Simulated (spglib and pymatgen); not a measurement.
## CeYFe4 in F-43m

```cif
data_Ce4Fe16Y4
_chemical_formula_sum 'Ce4 Y4 Fe16'
_space_group_name_H-M_alt 'F-43m'
_space_group_IT_number 216
_space_group_name_Hall 'F -4 2 3'
_cell_length_a 7.36083
_cell_length_b 7.36083
_cell_length_c 7.36083
_cell_angle_alpha 90.000
_cell_angle_beta 90.000
_cell_angle_gamma 90.000
loop_
_atom_site_label
_atom_site_type_symbol
_atom_site_symmetry_multiplicity
_atom_site_Wyckoff_symbol
_atom_site_fract_x
_atom_site_fract_y
_atom_site_fract_z
_atom_site_occupancy
Ce1 Ce 4 c 0.25000 0.25000 0.25000 1
Y1 Y 4 a 0.00000 0.00000 0.00000 1
Fe1 Fe 16 e 0.62429 0.62429 0.62429 1
```

Problem. How many optical modes are there at Γ, of which symmetry, and which show in IR and Raman spectra?

Solution. Point group -43m, 6 atoms in the primitive cell, 18 modes. Γ = A1 + E + T1 + 4T2. Acoustic: T2. IR active: 3T2. Raman active: A1 + E + 3T2. Silent: T1. (Labels as in phonopy's character tables, standard setting.)

Problem. State what symmetry allows for the dielectric, piezoelectric and elastic tensors.

Solution. 
```
Item                                                                                    Value
------------------------  -------------------------------------------------------------------
Point group                                                                              -43m
Centre of inversion                                                                        no
Chiral (Sohncke) group                                                                     no
Spontaneous polarisation                                                            forbidden
Dielectric tensor                                       1 independent; non-zero ε11, ε22, ε33
Piezoelectric tensor                                    1 independent; non-zero d14, d25, d36
Elastic tensor            3 independent; non-zero C11, C12, C13, C22, C23, C33, C44, C55, C66
```

(Cartesian frame: a along x, b in the xy plane; Voigt indices.)

Structure: Materials Project mp-1226473, relaxed with DFT. Analysis: spglib and pymatgen, 0.01 Å.
